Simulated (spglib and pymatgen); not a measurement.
Space group F-43m (No. 216); a = b = c = 14.131 Å, α = β = γ = 90.00°

| atom | site | symmetry | x | y | z |
|---|---|---|---|---|---|
| Nd | 16e | .3m | 0.1537 | 0.1537 | 0.1537 |
| Nd | 24f | 2.mm | 0.0000 | 0.0000 | 0.3119 |
| Nd | 24g | 2.mm | 0.2500 | 0.2500 | 0.5628 |
| Mg | 16e | .3m | 0.9214 | 0.9214 | 0.9214 |
| Rh | 16e | .3m | 0.3582 | 0.3582 | 0.3582 |

Q: How many optical modes are there at Γ, of which symmetry, and which show in IR and Raman spectra?

A: Point group -43m, 24 atoms in the primitive cell, 72 modes. Γ = 5A1 + 5E + 7T1 + 12T2. Acoustic: T2. IR active: 11T2. Raman active: 5A1 + 5E + 11T2. Silent: 7T1. (Labels as in phonopy's character tables, standard setting.)

Structure: Materials Project mp-1210030, relaxed with DFT. Analysis: spglib and pymatgen, 0.01 Å.
